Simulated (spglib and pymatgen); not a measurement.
# NaSm₂Se₃ in C2/c

Space group C2/c (No. 15); a = 7.2698 Å, b = 12.4783 Å, c = 7.2032 Å, α = γ = 90.00°, β = 109.58°

```csv
atom,site,symmetry,x,y,z
Na,4e,2,0.0000,0.4175,0.2500
Sm,4e,2,0.0000,0.7487,0.2500
Sm,4e,2,0.0000,0.0835,0.2500
Se,8f,1,0.2525,0.4163,0.0021
Se,4d,-1,0.2500,0.2500,0.5000
```

Question: Decompose the zone-centre vibrations into irreducible representations and say which are IR or Raman active.

Answer: Point group 2/m, 12 atoms in the primitive cell, 36 modes. Γ = 6Ag + 9Bg + 9Au + 12Bu. Acoustic: Au + 2Bu. IR active: 8Au + 10Bu. Raman active: 6Ag + 9Bg. Silent: none. (Labels as in phonopy's character tables, standard setting.)

The structure is the DFT-relaxed one (GGA, GGA+U or r2SCAN) of Materials Project entry mp-36966. Worked out with spglib and pymatgen to 0.01 Å.
